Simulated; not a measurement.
# What CeSnO3 in P4/mbm, a phase reached by a soft mode distorts into

Which phase does CeSnO3 in P4/mbm, a phase reached by a soft mode fall into along its unstable mode, and how much energy does it gain?

Calculated with an electronic-structure code; DFT PBEsol, scalar-relativistic, plane waves, PAW; PAW set soft_1.

The structure was built from a prototype and need not be the compound's stable phase.

## (1) Set-up

Symmetry: P4/mbm, No. 127, tetragonal system. The conventional cell has a = 6.002 Å, b = 6.002 Å, c = 4.362 Å, α = 90.00°, β = 90.00°, γ = 90.00°. Nearest to Sn lie 4 O at 2.59 Å. Nearest to Ce lie 6 O at 2.18 to 2.24 Å. Nearest to O lie 2 Ce at 2.24 Å and 2 Sn at 2.59 Å. Nearest to O lie 2 Ce at 2.18 Å. Farther neighbours and most contacts between anions are not listed.

## (2) Linear response at the zone centre

This phase was reached earlier by freezing in an unstable mode of a structure of higher symmetry and relaxing. Its zone-centre modes can show that it is still unstable.

File input.yaml:

```yaml
crystal:
  lattice:
    - [6.0017636448, 0.0, 0.0]
    - [0.0, 6.0017636448, 0.0]
    - [0.0, 0.0, 4.362178966]
  atoms:
    - { symbol: Sn, position: [0.5, 0.0, 0.0] }
    - { symbol: Sn, position: [0.0, 0.5, 0.0] }
    - { symbol: Ce, position: [0.0, 0.0, 0.5] }
    - { symbol: Ce, position: [0.5, 0.5, 0.5] }
    - { symbol: O, position: [0.3348334944, 0.8348334944, 0.5] }
    - { symbol: O, position: [0.6651665056, 0.1651665056, 0.5] }
    - { symbol: O, position: [0.1651665056, 0.3348334944, 0.5] }
    - { symbol: O, position: [0.8348334944, 0.6651665056, 0.5] }
    - { symbol: O, position: [0.0, 0.0, 0.0] }
    - { symbol: O, position: [0.5, 0.5, 0.0] }
kpoints:
  mp_grid: { grid: [6, 6, 6] }
hamiltonian:
  xc: pbesol
  pseudopotentials: { kind: paw, paw: { folder: soft_1 }, xc_functional: pbe }
scf:
  occupations: { method: fixed }
output:
  eigenvalues: true
phonons:
  method: dfpt
  dielectric: true
  rigid_motions: translations
```

On the command line:

```console
$ dft run input.yaml --threads 8 --pin off --max-ram 16384MiB --backend cpu --events-out ev --progress --plain --runs-dir out
```

Numbers of over 12 decimals in the logs are rounded to 6 here.

Log:

```text
Engine: dft, x86_64-unknown-linux-gnu
Pseudopotentials: kind: paw
Pseudopotential: Sn, paw, valence charge 14, recommended cutoff 420 eV (normal), soft_1/Sn.paw
Pseudopotential: Ce, paw, valence charge 12, recommended cutoff 420 eV (normal), soft_1/Ce.paw
Pseudopotential: O, paw, valence charge 6, recommended cutoff 420 eV (normal), soft_1/O.paw
Functional definition: PBEsol
  exchange = pbesol_x
  correlation = pbesol_c
Crystal: 10 atoms, lattice volume = 157.131 Å³
Basis set: ecut = 420 eV, 3075 PW (Γ), exchange–correlation on 96×96×60 points (8 copies of the dense FFT grid, shifted against one another)
Bands: 54, of which v1, the nominal top of the filled ones, is band 44 counted from 1 (43 counted from 0)
Symmetry: 16 space group operations
k-points: 112 of 216 (irreducible under 1 space group operation, time reversal used)
Non-local potential: Sn, projectors of the file, l = 0: 2, l = 1: 2, l = 2: 2, l = 3: 1
Non-local potential: Ce, projectors of the file, l = 0: 3, l = 1: 2, l = 2: 2, l = 3: 3
Non-local potential: O, projectors of the file, l = 0: 2, l = 1: 2, l = 2: 1
PAW form: soft (Blöchl's): semilocal exchange-correlation on the pseudo side does not see the compensation charge
PAW frozen core: Sn, regenerated for the run's functional, and the local potential with it (the file was generated under x = pbe(κ = 0.804, μ = 0.219515), c = pbe(β = 0.066725))
PAW frozen core: Ce, regenerated for the run's functional, and the local potential with it (the file was generated under x = pbe(κ = 0.804, μ = 0.219515), c = pbe(β = 0.066725))
PAW frozen core: O, regenerated for the run's functional, and the local potential with it (the file was generated under x = pbe(κ = 0.804, μ = 0.219515), c = pbe(β = 0.066725))
PAW one-centre angular grid: Sn, 590 points (default); XC on 64 Gauss nodes
PAW one-centre angular grid: Ce, 590 points (default); XC on 64 Gauss nodes
PAW one-centre angular grid: O, 110 points (default); XC on 64 Gauss nodes
Initial density: superposition of atomic densities (chi_scale 0.1, normalization cell, long waves kept (reshape's long-wave potential 0.00 eV rms))
Initial wavefunctions: pseudopotential atomic-orbital guess
Functional: x = pbesol(κ = 0.804, μ = 0.123457), c = pbesol(β = 0.046)
SCF iter   1: F=—  HF=-28245.936348 eV  |F-HF|=—  |Δ(HF+E_count)|=         —  Δρ=1.26e-1  dr2=4.23e1  ethr=3.10e-3  ⟨swp⟩=3.0  Hψ=20117  notcnv=0  defer=299
preconditioner: auto → Resta (q_TF=auto, 2.477 Å⁻¹)  ε∞=6.8  [insulator: Δε(μ)=0.004 eV  Ē_g=11.245 eV  n_scr=38 (ndim 8)  ℏωp=27.1 eV  f_vac=0.000  ε∞_Penn≈6.8]
SCF iter   2: F=—  HF=-28249.530752 eV  |F-HF|=—  |Δ(HF+E_count)|=    3.59e0  Δρ=1.29e-1  dr2=2.63e1  ethr=3.10e-3  ⟨swp⟩=4.3  Hψ=15516  notcnv=0  defer=880
SCF iter   3: F=—  HF=-28243.575153 eV  |F-HF|=—  |Δ(HF+E_count)|=    5.96e0  Δρ=6.07e-2  dr2=5.41e0  ethr=3.10e-3  ⟨swp⟩=3.7  Hψ=14397  notcnv=0  defer=828
SCF iter   4: F=—  HF=-28242.686642 eV  |F-HF|=—  |Δ(HF+E_count)|=   8.89e-1  Δρ=3.74e-2  dr2=4.25e0  ethr=3.10e-3  ⟨swp⟩=4.3  Hψ=19423  notcnv=0  defer=482
SCF iter   5: F=—  HF=-28242.554205 eV  |F-HF|=—  |Δ(HF+E_count)|=   1.32e-1  Δρ=4.56e-2  dr2=4.72e0  ethr=3.10e-3  ⟨swp⟩=2.0  Hψ=6803  notcnv=0  defer=347
SCF iter   6: F=—  HF=-28242.065957 eV  |F-HF|=—  |Δ(HF+E_count)|=   4.88e-1  Δρ=7.67e-3  dr2=1.09e-1  ethr=3.10e-3  ⟨swp⟩=3.4  Hψ=8427  notcnv=0  defer=485
SCF iter   7: F=—  HF=-28242.051674 eV  |F-HF|=—  |Δ(HF+E_count)|=   1.43e-2  Δρ=3.04e-3  dr2=1.14e-2  ethr=1.24e-4  ⟨swp⟩=4.1  Hψ=8736  notcnv=0  defer=850
SCF iter   8: F=—  HF=-28242.054697 eV  |F-HF|=—  |Δ(HF+E_count)|=   3.02e-3  Δρ=4.25e-3  dr2=3.53e-2  ethr=1.30e-5  ⟨swp⟩=4.8  Hψ=12250  notcnv=0  defer=885  recentre
SCF iter   9: F=—  HF=-28242.049991 eV  |F-HF|=—  |Δ(HF+E_count)|=   4.71e-3  Δρ=1.16e-3  dr2=2.38e-3  ethr=1.30e-5  ⟨swp⟩=5.0  Hψ=12141  notcnv=0  defer=889
SCF iter  10: F=—  HF=-28242.049680 eV  |F-HF|=—  |Δ(HF+E_count)|=   3.11e-4  Δρ=2.40e-4  dr2=1.16e-4  ethr=2.71e-6  ⟨swp⟩=2.7  Hψ=7298  notcnv=0  defer=895
[...]
SCF iter  13: F=—  HF=-28242.049660 eV  |F-HF|=—  |Δ(HF+E_count)|=   1.84e-8  Δρ=2.87e-6  dr2=1.50e-8  ethr=4.22e-11  ⟨swp⟩=2.5  Hψ=11245  notcnv=0  defer=458
SCF iter  14: F=—  HF=-28242.049660 eV  |F-HF|=—  |Δ(HF+E_count)|=   1.47e-9  Δρ=9.36e-7  dr2=1.52e-9  ethr=1.71e-11  ⟨swp⟩=2.0  Hψ=7759  notcnv=0  defer=455
SCF iter  15: F=-28242.049660 eV  HF=-28242.049660 eV  |F-HF|=4.00e-11  |Δ(HF+E_count)|=  1.53e-10  Δρ=1.55e-7  dr2=4.26e-11  ethr=1.00e-12  ⟨swp⟩=16.0  Hψ=45121  notcnv=0
SCF 1 converged in 15 iterations: F = -28242.049660 eV  dr2 = 4.26e-11
  greatest PAW one-centre occupation: 0.993 electrons in one spin orbital (limit 2), on the Sn atom at site 0 (counted from 0), in its partial waves of l = 2
DFPT response loops at Γ: preconditioner auto → Resta (q_TF=auto, 2.477 Å⁻¹)  ε∞=7.6 (no band partly filled); β = 1.00, the filter's whole step (`scf.mixing.beta` (0.50) is not read by the response loops at its default; to damp them type it under 1.00, their step now; it binds the ground state too); Broyden in place of MSR1
── the response to a field inside a basis, on 6×6×6 k-points: an SCF that follows is theirs, and a resumed run solves both again ──
Bands: 45, of which v1, the nominal top of the filled ones, is band 44 counted from 1 (43 counted from 0)
k-points: 18 of 216
Initial density: handed on by an earlier stage of this run
Initial wavefunctions: pseudopotential atomic-orbital guess (no wavefunctions were taken with the density)
Eigensolver: Dense (18 Hₖ)
SCF iter   1: F=—  HF=-28241.600345 eV  |F-HF|=—  |Δ(HF+E_count)|=         —  Δρ=6.43e-4  dr2=2.05e-4  ethr=1.00e-1
preconditioner: auto → Resta (q_TF=auto, 2.477 Å⁻¹)  ε∞=5.8  [insulator: Δε(μ)=1.330 eV  Ē_g=12.381 eV  n_scr=38 (ndim 8)  ℏωp=27.1 eV  f_vac=0.000  ε∞_Penn≈5.8]
SCF iter   2: F=—  HF=-28241.600373 eV  |F-HF|=—  |Δ(HF+E_count)|=   2.89e-5  Δρ=3.72e-4  dr2=1.19e-4  ethr=2.33e-7
SCF iter   3: F=—  HF=-28241.600404 eV  |F-HF|=—  |Δ(HF+E_count)|=   3.10e-5  Δρ=2.20e-4  dr2=9.40e-5  ethr=1.35e-7
SCF iter   4: F=—  HF=-28241.600397 eV  |F-HF|=—  |Δ(HF+E_count)|=   7.24e-6  Δρ=1.65e-4  dr2=3.80e-5  ethr=1.07e-7
SCF iter   5: F=—  HF=-28241.600393 eV  |F-HF|=—  |Δ(HF+E_count)|=   4.07e-6  Δρ=3.60e-5  dr2=1.47e-6  ethr=4.32e-8
SCF iter   6: F=—  HF=-28241.600393 eV  |F-HF|=—  |Δ(HF+E_count)|=   1.81e-7  Δρ=2.00e-5  dr2=6.04e-7  ethr=1.67e-9
SCF iter   7: F=-28241.600393 eV  HF=-28241.600393 eV  |F-HF|=1.07e-8  |Δ(HF+E_count)|=   1.69e-8  Δρ=5.47e-6  dr2=5.01e-8  ethr=6.86e-10
SCF 1 converged in 7 iterations: F = -28241.600393 eV  dr2 = 5.01e-8
DFPT response loops at Γ: preconditioner auto → Resta (q_TF=auto, 2.477 Å⁻¹)  ε∞=6.7 (no band partly filled); β = 1.00, the filter's whole step (`scf.mixing.beta` (0.50) is not read by the response loops at its default; to damp them type it under 1.00, their step now; it binds the ground state too); Broyden in place of MSR1
WARN: field response: ε∞ stands inside a basis, on 6×6×6 points; the force constants stand on the 6×6×6 k-mesh, whose period is 12.86 times the interband length at k = (0.0000, 0.0000, -0.5000), direct gap 1.615 eV, under 14: take them and everything formed from them as unconverged, and compare with a denser kpoints.mp_grid
SCF converged after 15 iterations
Free energy (F): -28242.049660 eV
Harris-Foulkes:  -28242.049660 eV  (|F-HF|=4.00e-11)
Internal energy: -28242.049660 eV  (E = F + TS)
E sigma→0 (E₀):  -28242.049660 eV
Fermi energy:    9.534854 eV
--- Per-component energies (eV) ---
  E_band       = -208.220232
  E_kinetic    = 1817.839100
  E_local      = -4567.311750  (includes V_loc(G=0)·N_el)
  E_nonlocal   = 810.059484
  E_hartree    = 1923.242867
  E_xc         = -968.875448
  E_vxc        = -1052.629800  (∫ρ·V_xc dr)
  E_paw        = -20494.148271  (= ΣΔE_a)
  E_vpaw       = -1062.668169  (= ΣTr[D̂ρ^β])
  E_aug_tail   = 0.005091  (compensation charges beyond the density's cutoff)
  E_ewald      = -6764.093839
  E_core_change = 1.233106  (= ΣΔE_core)
  E_smearing   = -0.000000  (= −TS)
  E_closure    = -0.000000  (closes the sum)
  Σ components = -28242.049660   (vs F -28242.049660, Δ=0.00e0)
--- Band table (eV; the first three rows and the last of 112) ---
  k-point 0: bands = [... 40 lower, 8.3284, 8.3284, 8.5002, 8.5708, 11.0280, 11.1724, 11.1842, 11.1842, ... 6 higher]
  k-point 1: bands = [... 40 lower, 8.0961, 8.2556, 8.3751, 8.3751, 11.0673, 11.1667, 11.2049, 11.2049, ... 6 higher]
  k-point 2: bands = [... 40 lower, 8.4549, 8.4754, 8.4754, 8.9602, 11.1552, 11.1583, 11.2157, 11.2323, ... 6 higher]
  k-point 111: bands = [... 40 lower, 8.5326, 8.5326, 9.2315, 9.2315, 10.5830, 10.5830, 11.1993, 11.1993, ... 6 higher]
--- Phonons (Γ-DFPT): 8 representative perturbations + reference, on 112 of 216 k-points (Σ response iterations 31) ---
  k mesh reduced under 1 symmetry operation, with k and −k counted as one. Each operation leaves every solved perturbation unchanged. A smaller set is not considered because the run solves the response to a homogeneous field
  ASR residual: 2.165e-4 → 0.000e0 eV/Å²; symmetrization residual: 4.045e-6 eV/Å²
  ASR residual per site (eV/Å²): 2.24e-5 2.24e-5 3.77e-5 3.77e-5 6.40e-5 6.40e-5 6.40e-5 6.40e-5 2.16e-4 2.16e-4
  Γ frequencies (cm⁻¹): -227.12 -204.32 -165.46 -165.46 -139.37 -139.37 0.00 0.00 0.00 57.50 57.50 81.45 104.70 127.41 127.41 143.80 143.80 160.42 193.32 193.32 225.15 225.15 317.17 348.48 381.28 383.84 383.84 481.65 482.40 604.87
  ε∞ (high-frequency dielectric tensor):
        8.090751     0.000000     0.000000
        0.000000     8.090751     0.000000
        0.000000     0.000000     8.523445
  softest optical mode at Γ: -227.12 cm⁻¹; the repairs (sum rule, projections) moved no ω² at Γ by more than (2.40 cm⁻¹)²
  Born effective charges Z* (e; rows j = field, columns β = displacement):
    site 0:
         3.28686    0.69526    0.00000
         0.69526    3.28686    0.00000
         0.00000    0.00000    5.31769
    site 1:
         3.28686   -0.69526    0.00000
        -0.69526    3.28686    0.00000
         0.00000    0.00000    5.31769
    site 2:
         5.39655    0.08573    0.00000
        -0.08573    5.39655    0.00000
         0.00000    0.00000    5.51809
    site 3:
         5.39655   -0.08573    0.00000
         0.08573    5.39655    0.00000
         0.00000    0.00000    5.51809
    site 4:
        -3.23252    0.92351    0.00000
         0.92351   -3.23252    0.00000
         0.00000    0.00000   -2.88235
    site 5:
        -3.23252    0.92351    0.00000
         0.92351   -3.23252    0.00000
         0.00000    0.00000   -2.88235
    site 6:
        -3.23252   -0.92351    0.00000
        -0.92351   -3.23252    0.00000
         0.00000    0.00000   -2.88235
    site 7:
        -3.23252   -0.92351    0.00000
        -0.92351   -3.23252    0.00000
         0.00000    0.00000   -2.88235
    site 8:
        -2.21837   -0.17519    0.00000
         0.17519   -2.21837    0.00000
         0.00000    0.00000   -5.07107
    site 9:
        -2.21837    0.17519    0.00000
        -0.17519   -2.21837    0.00000
         0.00000    0.00000   -5.07107
  Z* charge neutrality: 1.054e-2 e pre-enforcement
  solved inside a basis spanned on kpoints, on 6×6×6 k-points, its susceptibility summed on 8×8×12: ε∞ is read to err by 6.1e-2, Z* by 3.2e-2 e (field_mesh: kpoints solves on kpoints); Z* is corrected for what the basis lacks
  optical modes at Γ without the LO–TO term, one row a degenerate level:
      ω (cm⁻¹)  modes    IR ((D/Å)²/amu)
       -227.12      1            63.3980
       -204.32      1             0.0000
       -165.46      2             2.1024
       -139.37      2            53.3145
         57.50      2             1.2149
         81.45      1             0.0000
        104.70      1             0.0000
[...]
optical modes at Γ + LO–TO along q̂ = [1.0000, 0.0000, 0.0000]:
      ω (cm⁻¹)  modes    IR ((D/Å)²/amu)
[...]
optical modes at Γ + LO–TO along q̂ = [0.0000, 1.0000, 0.0000]:
      ω (cm⁻¹)  modes    IR ((D/Å)²/amu)
[...]
optical modes at Γ + LO–TO along q̂ = [0.0000, 0.0000, 1.0000]:
      ω (cm⁻¹)  modes    IR ((D/Å)²/amu)
[...]
127.41      2             1.7998
        143.80      2             0.0000
        193.32      2            24.0269
        215.40      1            14.8863
        225.15      2            13.5775
        317.17      1             0.0000
        348.48      1             0.0000
        381.28      1             0.0000
        383.84      2            90.8684
        481.65      1             0.0000
        604.87      1             0.0000
        623.28      1           117.4555
```

Elapsed: 2.4 min, on 8 threads of Intel Xeon 6975P-C (Granite Rapids), shared host; peak memory 4.4 GiB.

Numbers from this step:

```yaml
gap_on_the_k_mesh: 1.048 eV
volume_per_atom: 15.71 Å³
sum_rule_residual_before_enforcement: 2.16e-4 eV/Å²
miss_of_the_charge_sum_rule: 0.01054 e
estimated_error_of_the_dielectric_tensor: 0.06071
estimated_error_of_the_born_charges: 0.03167 e
point_group: 4/mmm
highest_optical_mode_at_the_zone_centre_no_lo_to_term: 604.9 cm⁻¹
lowest_optical_zone_centre_mode: -227.1 cm⁻¹
mean_high_frequency_dielectric_constant: 8.235
largest_born_charge_third_of_the_trace: 5.437 e
top_of_the_zone_centre_spectrum_with_the_field: 623.3 cm⁻¹
```

Without the LO-TO term. Patterns of degenerate modes are one choice out of their space. Modes at Γ, with each element's share of the kinetic energy (negative means imaginary):

```
mode  frequency (cm⁻¹)  symmetry  Sn %  Ce %  O %
   1            -227.1       A2u    32     1   67
   2            -204.3       B1u    29     0   71
   3            -165.5        Eu    23     0   76
   4            -165.5        Eu    23     0   76
   5            -139.4        Eu    24     1   76
   6            -139.4        Eu    24     1   76
   7               0.0  acoustic    39    46   16
   8               0.0  acoustic    39    46   16
   9               0.0  acoustic    39    46   16
  10              57.5        Eu    62    16   21
  11              57.5        Eu    62    16   21
  12              81.5       B1u    71     0   29
  13             104.7       A1u     0    93    7
  14             127.4        Eu    29    46   25
  15             127.4        Eu    29    46   25
  16             143.8        Eg     0     0  100
  17             143.8        Eg     0     0  100
  18             160.4       A2u    29    47   24
  19             193.3        Eu    13    16   71
  20             193.3        Eu    13    16   71
  21             225.2        Eu    10    70   20
  22             225.2        Eu    10    70   20
  23             317.2       A1g     0     0  100
  24             348.5       B1g     0     0  100
  25             381.3       B2g     0     0  100
  26             383.8        Eu     0     5   94
  27             383.8        Eu     0     5   94
  28             481.6       A1u     0     7   93
  29             482.4       A2u     0     6   94
  30             604.9       A2g     0     0  100
```

Displacements in mode 1 (-227.1 cm⁻¹), the largest set to 1:
```
Sn1  0.00  0.00 -0.36
Sn2  0.00  0.00 -0.36
Ce3  0.00  0.00  0.06
Ce4  0.00  0.00  0.06
O5   0.00  0.00  1.00
O6   0.00  0.00  1.00
O7   0.00  0.00  1.00
O8   0.00  0.00  1.00
O9   0.00  0.00  0.16
O10  0.00  0.00  0.16
```

Displacements in mode 11 (57.5 cm⁻¹), the largest set to 1:
```
Sn1  0.98 -0.60  0.00
Sn2 -0.77  0.05  0.00
Ce3  0.36  0.29  0.00
Ce4 -0.46 -0.01  0.00
O5   0.33  0.38  0.00
O6   0.33  0.38  0.00
O7  -0.76  0.79  0.00
O8  -0.76  0.79  0.00
O9   1.00 -0.01  0.00
O10 -0.75 -0.66  0.00
```

Before it was imposed, the acoustic sum rule was missed by 2.2e-4 eV/Å² and the charge sum rule by 0.011 e. Small misses are needed for a sound result but don't prove that mesh and cutoff are converged. The lowest optical mode is imaginary, 227.1i cm⁻¹, so the energy falls along it.

The log warns of the k mesh: “the force constants stand on the 6×6×6 k-mesh, whose period is 12.86 times the interband length at k = (0.0000, 0.0000, -0.5000), direct gap 1.615 eV, under 14: take them and everything formed from them as unconverged”.

## (3) The mode frozen in, largest atomic shift 0 Å

The mode followed lies at Γ with frequency 227.1i cm⁻¹, the softest among the wavevectors solved. At small amplitude the distorted cell has space group no. 100 by a symmetry search on the positions. The undistorted cell that holds it gives the zero of energy on the same k mesh.

input.yaml: that of step 2 with these lines changed.

```diff
@@ -22,8 +22,6 @@
 scf:
-  occupations: { method: fixed }
+  occupations: { method: gaussian, width: 0.02 }
 output:
+  forces: true
+  stress: true
   eigenvalues: true
-phonons:
-  method: dfpt
-  dielectric: true
-  rigid_motions: translations
```

Log:

```text
band count auto-derived: 63 (N_el = 88.0; filled up to band 44; 54 by the electrons, moments and atoms)
[...]
Crystal: 10 atoms, lattice volume = 157.131 Å³
Basis set: ecut = 420 eV, 3075 PW (Γ), exchange–correlation on 90×90×60 points (8 copies of the dense FFT grid, shifted against one another)
[...]
k-point 0: bands = [... 40 lower, 8.3284, 8.3284, 8.5002, 8.5707, 11.0280, 11.1724, 11.1842, 11.1842, ... 15 higher]
  k-point 1: bands = [... 40 lower, 8.0961, 8.2556, 8.3751, 8.3751, 11.0672, 11.1666, 11.2049, 11.2049, ... 15 higher]
  k-point 2: bands = [... 40 lower, 8.4549, 8.4754, 8.4754, 8.9602, 11.1552, 11.1583, 11.2157, 11.2323, ... 15 higher]
  k-point 39: bands = [... 40 lower, 8.5326, 8.5326, 9.2314, 9.2314, 10.5830, 10.5830, 11.1993, 11.1993, ... 15 higher]
[key lines of the parts left out:]
SCF converged after 10 iterations
Free energy (F): -28242.049660 eV
Fermi energy:    10.058792 eV
P = ⅓ Tr σ = 0.0003 GPa (0.003 kbar)
```

Run time: 3.2 s. Hardware: 8 threads; peak memory 0.96 GiB.

Numbers from this step:

- pressure: 3.34e-4 GPa
- energy from the undistorted cell: 0 meV/atom

At this level the gap is 1.05 eV on the k-mesh of the self-consistent run, which can miss the band edges.

(Part 1 of 3 ends here.)

[Logs are printed without paths, hosts, clocks, repeated set-up lines and the standing remarks that a program may print on its own settings, such as how far it seeks lower states.]

[Hosts, paths, dates, database ids (printed as entryN), source tags and the programs' standing remarks are cut or masked in the printed files.]
